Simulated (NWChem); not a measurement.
System: CH3BF2O; SMILES O(C)B(F)F

```xyz
8

B     -0.0223     0.5313     0.0000
F     -0.7026     1.6619     0.0000
F      1.3033     0.6003     0.0000
O     -0.6823    -0.6313     0.0000
C     -0.0353    -1.8818     0.0000
H     -0.3423    -2.4480     0.8920
H     -0.3423    -2.4480    -0.8920
H      1.0603    -1.7784     0.0000
```
Atoms are numbered in this order, from 1.

Results from NWChem. Pople sets run with spherical d functions. All runs use the structure optimised with PBE0/def2-SVP. Level BLYP/6-31G*: energy and gradient; each run changes one setting, and changes count from the defaults (medium grid, exact Coulomb integrals, symmetry on).

Problem. Which setting moves the energy most, and by about how much (extra-fine grid; tight SCF thresholds and tolerances; Coulomb fitting, Ahlrichs set; defaults)?

Solution. Coulomb fitting, Ahlrichs set, by about 600 μHa.
| setting | size of the energy change (μHa) | largest change of a gradient component (μHa/bohr) |
|---|---|---|
| defaults | < 10 | < 30 |
| Coulomb fitting, Ahlrichs set | 600 | 60 |
| extra-fine grid | < 10 | < 30 |
| tight SCF thresholds and tolerances | < 10 | < 30 |
